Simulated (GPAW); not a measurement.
# GPAW run on SrAuO2 (P1, 8 atoms in the cell): self-consistent single point

Method of the run: LDA (Perdew-Wang 92), GPAW PAW datasets LDA (gpaw-data 1.0.1) (plane waves; GPAW 25.7.0).

The input file:

```python
from ase import Atoms
from ase.units import GPa
from gpaw import GPAW

atoms = Atoms(['Sr', 'Sr', 'Au', 'Au', 'O', 'O', 'O', 'O'],
              cell=[[3.584835, -4.982055, 0.000000],
                    [3.584835, 4.982055, 0.000000],
                    [-0.001987, 0.000000, 3.671599]],
              positions=[[1.875716, -2.381572, -0.029718],
                         [1.855747, 2.450663, 0.052676],
                         [0.002108, -0.024706, 1.887514],
                         [3.611402, -0.032817, 1.789357],
                         [3.487131, -2.017005, 1.727418],
                         [3.666455, 2.029699, 1.894145],
                         [5.225403, 0.019704, 2.966850],
                         [1.779090, -0.043962, 0.726554]],
              pbc=True)

calc = GPAW(mode={'name': 'pw', 'ecut': 950},
            xc='LDA',
            kpts=(3, 3, 5),
            occupations={'name': 'fermi-dirac', 'width': 0.0},
            nbands=-6,
            convergence={'density': 1e-05, 'bands': -4},
            symmetry={'symmorphic': False, 'tolerance': 0.0005},
            maxiter=100)

atoms.calc = calc

energy = atoms.get_potential_energy()
print('Energy (eV):', round(energy, 6))
forces = atoms.get_forces()
print('Forces (eV/Ang):')
print(forces.round(5))
stress = atoms.get_stress()
print('Stress (GPa, Voigt):', (stress / GPa).round(4))
```

Log, with long lists cut:

```
Input parameters:
  convergence: {bands: -4,
                density: 1e-05}
  kpts: [3 3 5]
  maxiter: 100
  mode: {ecut: 950,
         name: pw}
  nbands: -6
  occupations: {name: fermi-dirac,
                width: 0.0}
  symmetry: {symmorphic: False,
             tolerance: 0.0005}

species:
  Sr:
    name: Strontium
    Z: 38.0
    valence: 10
    core: 28
    charge: 0.0
    file: Sr.LDA.gz

    # Using partial waves for Sr as LCAO basis

  Au:
    name: Gold
    Z: 79.0
    valence: 11
    core: 68
    charge: 0.0
    file: Au.LDA.gz

    # Using partial waves for Au as LCAO basis

  O:
    name: Oxygen
    Z: 8.0
    valence: 6
    core: 2
    charge: 0.0
    file: O.LDA.gz

    # Using partial waves for O as LCAO basis

Reference energy: -1213532.248271  # eV

Spin-paired calculation

Convergence criteria:
 Maximum [total energy] change in last 3 cyles: 0.0005 eV / valence electron
 Maximum integral of absolute [dens]ity change: 1e-05 electrons / valence electron
 Maximum integral of absolute [eigenst]ate change: 4e-08 eV^2 / valence electron
 Maximum number of scf [iter]ations: 100

Symmetries present (total): 1
Symmetries with fractional translations: 0
45 k-points: 3 x 3 x 5 Monkhorst-Pack grid
23 k-points in the irreducible part of the Brillouin zone
       k-points in crystal coordinates                weights
   0:     0.00000000    0.00000000    0.00000000          1/45
   1:     0.00000000    0.00000000    0.20000000          2/45
   2:     0.00000000    0.00000000    0.40000000          2/45
   [... 7 lines left out ...]
          ...
  22:     0.33333333    0.33333333    0.40000000          2/45

Wave functions: Plane wave expansion
  Cutoff energy: 950.000 eV
  Number of coefficients (min, max): 8701, 8748
  Pulay-stress correction: 0.000000 eV/Ang^3 (de/decut=0.000000)

Occupation numbers: # Zero width

Eigensolver

Densities:
  Coarse grid: 45*45*27 grid
  Fine grid: 90*90*54 grid
  Total Charge: 0.000000

Density mixing:
  Method: separate
  Backend: pulay
  Linear mixing parameter: 0.05
  old densities: 5
  Damping of long wavelength oscillations: 50

Hamiltonian:
  XC and Coulomb potentials evaluated on a 90*90*54 grid
  External potential:
    NoExternalPotential

Number of atoms: 8
Number of atomic orbitals: 44
Number of bands in calculation: 39
Number of valence electrons: 66
Bands to converge: 35

Density initialized from atomic densities
  39 bands from LCAO basis set

Atomic positions and initial magnetic moments

Positions:
   0 Sr     1.875716   -2.381572   -0.029718    ( 0.0000,  0.0000,  0.0000)
   1 Sr     1.855747    2.450663    0.052676    ( 0.0000,  0.0000,  0.0000)
   2 Au     0.002108   -0.024706    1.887514    ( 0.0000,  0.0000,  0.0000)
   3 Au     3.611402   -0.032817    1.789357    ( 0.0000,  0.0000,  0.0000)
   4 O      3.487131   -2.017005    1.727418    ( 0.0000,  0.0000,  0.0000)
   5 O      3.666455    2.029699    1.894145    ( 0.0000,  0.0000,  0.0000)
   6 O      5.225403    0.019704    2.966850    ( 0.0000,  0.0000,  0.0000)
   7 O      1.779090   -0.043962    0.726554    ( 0.0000,  0.0000,  0.0000)

Unit cell:
           periodic     x           y           z      points  spacing
  1. axis:    yes    3.584835   -4.982055    0.000000    45     0.1293
  2. axis:    yes    3.584835    4.982055    0.000000    45     0.1293
  3. axis:    yes   -0.001987    0.000000    3.671599    27     0.1360

  Lengths:   6.137745   6.137745   3.671600
  Angles:   90.018110  90.018110 108.526234

Effective grid spacing dv^(1/3) = 0.1339

     iter     time        total  log10-change:
                         energy   eigst   dens
iter:   1 --:--:--   -58.010494   +0.46
iter:   2 --:--:--   -54.853397   -0.74  -1.07
iter:   3 --:--:--   -48.897776   -0.51  -1.15
iter:   4 --:--:--   -48.565742   -1.10  -1.37
iter:   5 --:--:--   -48.438360   -1.61  -1.45
iter:   6 --:--:--   -48.338107   -1.46  -1.76
iter:   7 --:--:--   -48.296381   -2.21  -2.14
iter:   8 --:--:--   -48.238178   -2.48  -2.19
iter:   9 --:--:--   -48.238697   -3.82  -2.52
iter:  10 --:--:--   -48.235123c  -3.36  -2.57
iter:  11 --:--:--   -48.235976c  -3.69  -2.83
iter:  12 --:--:--   -48.234832c  -3.78  -2.85
iter:  13 --:--:--   -48.235175c  -4.14  -2.96
iter:  14 --:--:--   -48.234835c  -4.87  -3.05
iter:  15 --:--:--   -48.234607c  -4.51  -3.30
   [... 3 lines left out ...]
iter:  19 --:--:--   -48.234553c  -5.55  -3.78
iter:  20 --:--:--   -48.234549c  -6.27  -4.02
iter:  21 --:--:--   -48.234548c  -6.79  -4.26
iter:  22 --:--:--   -48.234548c  -6.89  -4.43
iter:  23 --:--:--   -48.234547c  -7.11  -4.62
iter:  24 --:--:--   -48.234547c  -8.09c -4.92
iter:  25 --:--:--   -48.234547c  -9.15c -4.97
iter:  26 --:--:--   -48.234547c  -7.89c -5.04c

Converged after 26 iterations.

Dipole moment: (-4.655364, -0.858182, -0.435203) |e|*Ang

Energy contributions relative to reference atoms: (reference = -1213532.248271)

Kinetic:         -3.657971
Potential:       -0.358582
External:        +0.000000
XC:             -45.023618
Entropy (-ST):   +0.000000
Local:           +0.805624
SIC:             +0.000000
--------------------------
Free energy:    -48.234547
Extrapolated:   -48.234547

Showing only first 2 kpts
 Kpt  Band  Eigenvalues  Occupancy
  0    31      4.14209    2.00000
  0    32      4.41832    2.00000
  0    33      6.49109    0.00000
  0    34      7.62316    0.00000

  1    31      4.29256    2.00000
  1    32      4.58025    2.00000
  1    33      6.63240    0.00000
  1    34      7.70130    0.00000

Fermi level: 5.61024

Gap: 1.560 eV
Transition (v -> c):
  (s=0, k=2, n=32, [0.00, 0.00, 0.40]) -> (s=0, k=11, n=33, [0.33, -0.33, 0.20])
Direct/indirect transitions are different
Direct gap: 1.660 eV
Transition at: (s=0, k=10, n=32, [0.33, -0.33, 0.00])
Energy (eV): -48.234547

Forces in eV/Ang:
  0 Sr   -0.56538   -0.55856   -0.24707
  1 Sr    0.09177    0.00038   -0.03869
  2 Au   -0.58744    0.06541    0.04887
  3 Au   -1.05459    1.45491   -0.09826
  4 O     0.90707   -0.95070    0.38055
  5 O    -0.51253   -0.07346   -0.34225
  6 O     1.99674   -0.44754   -0.60395
  7 O    -0.27572    0.50954    0.90077

Stress tensor:
     0.066018     0.002374    -0.020520
     0.002374     0.028968     0.001307
    -0.020520     0.001307     0.042540
Stress (GPa, Voigt): [10.5773  4.6412  6.8157  0.2094 -3.2877  0.3804]
```

The run converged in 26 iterations. GPAW prints stress with tension positive.

At such cutoffs GPAW's stress carries a finite-basis (Pulay) error, which enters relaxed cells too; its log prints stress with tension positive.

The starting cell comes from a database of computed structures (which also holds hypothetical and non-ambient phases and stackings), without a prior relaxation at this level. Its atoms were displaced at random from the sites of space group no. 12. Spin-orbit coupling is off. Forces in this geometry exceed 1 eV/Å. Another mesh or the band path of this cell gives a smaller gap, so this value is not converged in the mesh.

Cost on one core of a shared machine: roughly 2 min.
